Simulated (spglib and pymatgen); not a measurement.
**SrVClO$_{3}$: a form to analyse**

```
CELL_PARAMETERS angstrom
     10.24581     0.00000     0.00000
      0.00000     5.33427     0.00000
      0.00000     0.00000     7.08569
ATOMIC_POSITIONS crystal
  Sr 0.81126 0.75000 0.90304
  Sr 0.18874 0.25000 0.09696
  Sr 0.68874 0.25000 0.40304
  Sr 0.31126 0.75000 0.59696
  V  0.46233 0.75000 0.05817
  V  0.53767 0.25000 0.94183
  V  0.03767 0.25000 0.55817
  V  0.96233 0.75000 0.44183
  Cl 0.39185 0.25000 0.43266
  Cl 0.60815 0.75000 0.56734
  Cl 0.10815 0.75000 0.93266
  Cl 0.89185 0.25000 0.06734
  O  0.86138 0.75000 0.26136
  O  0.13862 0.25000 0.73864
  O  0.63862 0.25000 0.76136
  O  0.36138 0.75000 0.23864
  O  0.40026 0.00600 0.90411
  O  0.59974 0.99400 0.09589
  O  0.09974 0.99400 0.40411
  O  0.90026 0.00600 0.59589
  O  0.90026 0.49400 0.59589
  O  0.09974 0.50600 0.40411
  O  0.59974 0.50600 0.09589
  O  0.40026 0.49400 0.90411
```

Q: Write the same structure as an XYZ file.

A: 
```xyz
24
Lattice="10.2458 0.0000 0.0000 0.0000 5.3343 0.0000 0.0000 0.0000 7.0857" Properties=species:S:1:pos:R:3 pbc="T T T"
Sr     8.3120     4.0007     6.3987
Sr     1.9338     1.3336     0.6870
Sr     7.0567     1.3336     2.8558
Sr     3.1891     4.0007     4.2299
V      4.7369     4.0007     0.4122
V      5.5089     1.3336     6.6735
V      0.3860     1.3336     3.9550
V      9.8599     4.0007     3.1307
Cl     4.0148     1.3336     3.0657
Cl     6.2310     4.0007     4.0200
Cl     1.1081     4.0007     6.6085
Cl     9.1377     1.3336     0.4772
O      8.8255     4.0007     1.8519
O      1.4203     1.3336     5.2338
O      6.5432     1.3336     5.3948
O      3.7026     4.0007     1.6909
O      4.1010     0.0320     6.4062
O      6.1448     5.3023     0.6794
O      1.0219     5.3023     2.8634
O      9.2239     0.0320     4.2223
O      9.2239     2.6351     4.2223
O      1.0219     2.6991     2.8634
O      6.1448     2.6991     0.6794
O      4.1010     2.6351     6.4062
```

Coordinates from mp-558871 of the Materials Project (computed, not measured). (spglib and pymatgen; tolerance 0.01 Å.)
